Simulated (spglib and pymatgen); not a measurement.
Space group Immm (No. 71); a = 3.839 Å, b = 5.921 Å, c = 11.684 Å, α = β = γ = 90.00°

```tsv
atom	site	symmetry	x	y	z
Ba	2d	mmm	0.0000	0.5000	0.0000
Sm	4i	mm2	0.0000	0.0000	0.2027
Ni	2b	mmm	0.5000	0.0000	0.0000
O	2a	mmm	0.0000	0.0000	0.0000
O	8l	m..	0.0000	0.2589	0.3532
```

Q: List the spots of the zero-order Laue zone for the beam along [001].

A: one of each Friedel pair, out to 0.93 1/Å (kinematic intensities, thin crystal, no double diffraction; above 0.5 % of the strongest):

```json
[
 {"hkl": "110", "g (1/Å)": "0.310", "d (Å)": "3.222", "I (%)": "3.8"},
 {"hkl": "1 -1 0", "g (1/Å)": "0.310", "d (Å)": "3.222", "I (%)": "3.8"},
 {"hkl": "020", "g (1/Å)": "0.338", "d (Å)": "2.961", "I (%)": "82"},
 {"hkl": "200", "g (1/Å)": "0.521", "d (Å)": "1.920", "I (%)": "100"},
 {"hkl": "130", "g (1/Å)": "0.570", "d (Å)": "1.755", "I (%)": "3.0"},
 {"hkl": "1 -3 0", "g (1/Å)": "0.570", "d (Å)": "1.755", "I (%)": "3.0"},
 {"hkl": "220", "g (1/Å)": "0.621", "d (Å)": "1.611", "I (%)": "28"},
 {"hkl": "2 -2 0", "g (1/Å)": "0.621", "d (Å)": "1.611", "I (%)": "28"},
 {"hkl": "040", "g (1/Å)": "0.676", "d (Å)": "1.480", "I (%)": "60"},
 {"hkl": "310", "g (1/Å)": "0.799", "d (Å)": "1.251", "I (%)": "1.0"},
 {"hkl": "3 -1 0", "g (1/Å)": "0.799", "d (Å)": "1.251", "I (%)": "1.0"},
 {"hkl": "240", "g (1/Å)": "0.853", "d (Å)": "1.172", "I (%)": "35"},
 {"hkl": "2 -4 0", "g (1/Å)": "0.853", "d (Å)": "1.172", "I (%)": "35"},
 {"hkl": "330", "g (1/Å)": "0.931", "d (Å)": "1.074", "I (%)": "1.1"},
 {"hkl": "3 -3 0", "g (1/Å)": "0.931", "d (Å)": "1.074", "I (%)": "1.1"}
]
```

Structure: Materials Project mp-19199, relaxed with DFT. Analysis: spglib and pymatgen, 0.01 Å.
